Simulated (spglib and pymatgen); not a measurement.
## K$_{2}$NdBr$_{5}$ in Pnma

Space group Pnma (No. 62); a = 13.4064 Å, b = 9.1727 Å, c = 8.4756 Å, α = 90.00°, β = 90.00°, γ = 90.00°

```csv
atom,site,symmetry,x,y,z
K,8d,1,0.1723,0.0039,0.9477
Nd,4c,.m.,0.0061,0.2500,0.4211
Br,4c,.m.,0.1812,0.2500,0.6292
Br,8d,1,0.0783,0.5448,0.3326
Br,4c,.m.,0.0076,0.2500,0.0712
Br,4c,.m.,0.2931,0.2500,0.1649
```

**Question.** Describe the stacking of atomic layers parallel to (011) and the surface mesh of an ideal cut.

**Answer.** Surface mesh 12.489 Å × 13.406 Å, angle 90.0°, area 167.43 Å². The stacking repeats (up to a lateral shift) every 6.225 Å. Layers (atoms within 0.1 Å grouped), per mesh:

```csv
layer,height (Å),atoms,formal charge,gap to next (Å)
1,0.01,Br4,-4,0.46
2,0.46,K2,+2,0.60
3,1.06,K2,+2,0.46
4,1.52,Br4,-4,1.03
5,2.55,Br2,-2,0.23
6,2.79,Br2 Nd2,+4,0.56
7,3.35,Br2,-2,0.18
8,3.53,K2,+2,0.70
9,4.23,K2,+2,0.18
10,4.40,Br2,-2,0.56
11,4.96,Nd2 Br2,+4,0.23
12,5.20,Br2,-2,1.03
```

With formal charges K +1, Nd +3, Br -1: the layers are charged, but a repeat unit that starts at layer 3 has no dipole, Tasker type II (non-polar for that cut).

Coordinates from mp-1211863 of the Materials Project (computed, not measured). (spglib and pymatgen; tolerance 0.01 Å.)
